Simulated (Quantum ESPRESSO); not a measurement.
**An isovalent swap in RbCl: field gradients**

Host, cell and atoms relaxed with PBE and no dispersion term (field gradients by a PBE PAW density (pw.x of a modified build of Quantum ESPRESSO, JTH datasets) with the all-electron reconstruction of Petrilli and co-workers, 25 Ha, k-mesh 4×4×4 through Γ):

| site | site symmetry | Vzz (10²¹ V/m²) | η_Q | ∣C_Q∣ (MHz) |
|---|---|---|---|---|
| Rb (atoms 1, 3, 5, 7) | m-3m | 0 | – | 0 (⁸⁵Rb) |
| Cl (atoms 2, 4, 6, 8) | m-3m | 0 | – | 0 (³⁵Cl) |

Its cell: a = 6.707 Å, b = 6.707 Å, c = 6.707 Å, α = 90.00°, β = 90.00°, γ = 90.00°.

Changed cell (atom 2 is the new one; 25 Ha, k-mesh 4×4×4 through Γ):

```
CELL_PARAMETERS angstrom
      6.55064     0.00000     0.00000
      0.00000     6.55064     0.00000
      0.00000     0.00000     6.55064
ATOMIC_POSITIONS crystal
  Rb 0.00000 0.00000 0.00000
  F  0.50000 0.00000 0.00000
  Rb 0.00000 0.50000 0.50000
  Cl 0.50000 0.50000 0.50000
  Rb 0.50000 0.00000 0.50000
  Cl 0.00000 0.00000 0.50000
  Rb 0.50000 0.50000 0.00000
  Cl 0.00000 0.50000 0.00000
```
The cell was made here from a computed Materials Project entry: one of 4 Cl replaced by F, cell and atoms relaxed (PBE without dispersion, pw.x of Quantum ESPRESSO, symmetry kept). The parent is RbCl in Fm-3m. The swapped cell is a model, not a known phase. Stability against distortions was not tested.

Quadrupole moments taken as inputs (sizes, barn, from the tables of PySCF and pymatgen): ⁸⁵Rb 0.276, ³⁵Cl 0.0817.

Convention: |Vzz| is the largest principal value, η_Q = (Vxx − Vyy)/Vzz, |C_Q| = |eQVzz/h|. Cores are frozen. Rb had no test against all-electron runs. The structure is static (0 K, no zero-point motion).

### Question
What do the sites of the changed cell show?

### Answer
| site | distance to atom 2 (Å) | Vzz (10²¹ V/m²) | η_Q | ∣C_Q∣ (MHz) |
|---|---|---|---|---|
| Rb1 (atoms 1, 5, 7) | 3.28 | 1.57 | 0.00 | 10.5 |
| F (atom 2) | – | 0 | – | – |
| Rb2 (atom 3) | 5.67 | 0 | – | 0 |
| Cl (atoms 4, 6, 8) | 4.63 | under 0.2 | – | under 0.38 |
The swap repeats in every cell, so this is an ordered compound and not a dilute impurity.
